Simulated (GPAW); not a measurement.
Consider wurtzite (GaN)1-x(InN)x, x = 0.5.

```cif
data_structure
_symmetry_space_group_name_H-M 'P 1'
_symmetry_Int_Tables_number 1
_cell_length_a 6.7340
_cell_length_b 5.8318
_cell_length_c 5.4440
_cell_angle_alpha 90.000
_cell_angle_beta 90.000
_cell_angle_gamma 90.000
_cell_volume 213.79
loop_
_atom_site_label
_atom_site_type_symbol
_atom_site_fract_x
_atom_site_fract_y
_atom_site_fract_z
_atom_site_occupancy
Ga1 Ga 0.99957 0.00647 0.99961 1
N2 N 0.99996 0.32889 0.13342 1
Ga3 Ga 0.00022 0.33222 0.50309 1
N4 N 0.99982 0.02451 0.64018 1
Ga5 Ga 0.23969 0.49884 0.99967 1
N6 N 0.23202 0.82428 0.10624 1
In7 In 0.23902 0.83002 0.50032 1
N8 N 0.23281 0.48980 0.63796 1
In9 In 0.49949 0.00020 0.00143 1
N10 N 0.49991 0.36045 0.10484 1
In11 In 0.50024 0.34170 0.50190 1
N12 N 0.49980 0.99546 0.61070 1
Ga13 Ga 0.76010 0.49882 0.99977 1
N14 N 0.76710 0.82444 0.10618 1
In15 In 0.76057 0.82995 0.50028 1
N16 N 0.76754 0.48990 0.63819 1
```

Absorber: atom 4, with 1 Ga at 1.94 Å, 1 Ga at 1.96 Å and 2 In at 2.11 Å (distorted tetrahedral). Method: GPAW, LDA, excited-electron core hole (neutral cell), 16-atom cell with 5.4 Å between holes, 4×4×4 k points, dipole transitions, Gaussian full width 0.9 eV up to 4 eV, rising linearly to 3.5 eV at 25 eV.

Question: Where do the maxima of the N K edge fall?

Main maxima up to 24 eV above the zero (height): 6.1 eV (3.00) and 22.4 eV (1.08). A K edge sees empty p states on the absorber. The total-energy difference is 401.77 eV. One term is added: -7.76 eV, since the hole is spin-paired here and a spin-polarised one costs that much less in the free atom (computed apart). The photon energy is then 394.01 eV. The functional leaves an error in such absolute values: in the free atom LDA prices this hole 3.5 eV below PBE (computed apart), and PBE is itself good to a few eV.

The N K spectrum (energy from the bottom of the conduction band, which holds the excited electron; intensity scaled to a mean of 1 over the first 20 eV):

| E (eV) | isotropic | ε ∥ x | ε ∥ y | ε ∥ z |
| --- | --- | --- | --- | --- |
| -2.0 | 0.00 | 0.00 | 0.00 | 0.00 |
| -1.0 | 0.00 | 0.00 | 0.00 | 0.00 |
| 0.0 | 0.00 | 0.00 | 0.00 | 0.00 |
| 1.0 | 0.07 | 0.08 | 0.08 | 0.04 |
| 2.0 | 0.36 | 0.37 | 0.36 | 0.35 |
| 3.0 | 1.10 | 1.00 | 1.09 | 1.22 |
| 4.0 | 1.73 | 1.87 | 1.54 | 1.78 |
| 5.0 | 2.19 | 2.14 | 1.86 | 2.58 |
| 6.0 | 2.99 | 3.01 | 3.05 | 2.91 |
| 7.0 | 2.15 | 1.49 | 2.65 | 2.30 |
| 8.0 | 1.50 | 0.98 | 1.72 | 1.81 |
| 9.0 | 1.18 | 1.16 | 1.09 | 1.29 |
| 10.0 | 1.01 | 1.24 | 1.09 | 0.71 |
| 11.0 | 0.92 | 1.01 | 1.18 | 0.56 |
| 12.0 | 0.68 | 0.71 | 0.71 | 0.62 |
| 13.0 | 0.52 | 0.50 | 0.38 | 0.68 |
| 14.0 | 0.41 | 0.35 | 0.28 | 0.60 |
| 15.0 | 0.39 | 0.32 | 0.32 | 0.53 |
| 16.0 | 0.47 | 0.38 | 0.46 | 0.56 |
| 17.0 | 0.55 | 0.43 | 0.57 | 0.66 |
| 18.0 | 0.62 | 0.50 | 0.63 | 0.73 |
| 19.0 | 0.69 | 0.59 | 0.73 | 0.75 |
| 20.0 | 0.80 | 0.69 | 0.90 | 0.81 |
| 21.0 | 0.95 | 0.82 | 1.06 | 0.98 |
| 22.0 | 1.07 | 0.93 | 1.10 | 1.17 |
| 23.0 | 1.06 | 0.94 | 1.02 | 1.20 |
| 24.0 | 0.95 | 0.88 | 0.92 | 1.05 |
| 25.0 | 0.85 | 0.83 | 0.87 | 0.84 |
| 26.0 | 0.80 | 0.81 | 0.87 | 0.70 |
| 27.0 | 0.78 | 0.82 | 0.88 | 0.64 |

The holes are only 5.4 Å apart, so the shape is probably not converged with cell size; no larger cell was run here. The mesh is coarse (0.29 Å⁻¹ between points), so small maxima may be mesh ripples. Lifetime broadening is put in by hand, and intensities beyond about 20 eV depend on it and on the partial waves.

Wall times in the study that this comes from, which may hold more runs than are used here (GPAW, LDA, InGaN2, 16 atoms, cutoff 500 eV), all on 4 MPI ranks of Arm Neoverse V1, shared host:

| run | k-mesh | spectrum's k-mesh | empty bands | core hole | wall time |
| --- | --- | --- | --- | --- | --- |
| SCF | 4×4×5 | – | – | – | 1.8 min |
| core-level spectrum | 3×3×3 | 4×4×4 | 111 | XCH | 3.2 min |

[Banner, clock and machine lines of the logs are left out without a mark of their own.]

[Logs are printed without paths, hosts, clocks, repeated set-up lines and the standing remarks that a program may print on its own settings, such as how far it seeks lower states.]

[Hosts, paths, dates, database ids (printed as entryN), source tags and the programs' standing remarks are cut or masked in the printed files.]

[Lists of maxima count a maximum above −3 eV only where it reaches 4 % of the highest in the window and stands out from its surroundings by 2 % of it (1.5 % where it reaches 55 %); shoulders and weaker maxima are passed over, and of the rest the first, up to two pre-edge ones and the few strongest are named.]
